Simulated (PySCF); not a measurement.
CH2ClFOSi, SMILES O=C[Si@H](F)Cl. Heavy atoms are numbered as in [O:1]=[CH:2][Si@H:3]([F:4])[Cl:5]. Hydrogens are named by the atom that carries them.

Coordinates come from a B3LYP-D3(BJ)/def2-SVP optimisation. The structure was generated by enumeration; whether it is a known compound was not checked. Other conformers were not sampled.

Calculation: KT2/pcSseg-1 in PySCF.

GIAO shieldings, no solvent; atoms alike by connectivity are averaged. δ = σ(ref) − σ: ¹⁷O against H2O (σ = 330.4 ppm); ¹³C against TMS (σ = 185.1 ppm); ²⁹Si against TMS (σ = 361.9 ppm); ¹⁹F against CFCl3 (σ = 127.1 ppm); ³⁵Cl against HCl (σ = 945.4 ppm); ¹H against TMS (σ = 31.47 ppm), references at their B3LYP-D3(BJ)/def2-TZVP geometries, non-relativistic (without spin–orbit terms, shifts of atoms bonded to Cl or Br come out too high).

Computed chemical shifts:
| nucleus | atoms | count | δ (ppm) |
|---|---|---|---|
| ¹⁷O | O1 | 1 | 822.4 |
| ¹³C | C2 (CH) | 1 | 215.8 |
| ²⁹Si | Si3 (SiH) | 1 | -20.9 |
| ¹⁹F | F4 | 1 | -192.2 |
| ³⁵Cl | Cl5 | 1 | 75.6 |
| ¹H | H on C2 | 1 | 11.29 |
| ¹H | H on Si3 | 1 | 5.37 |
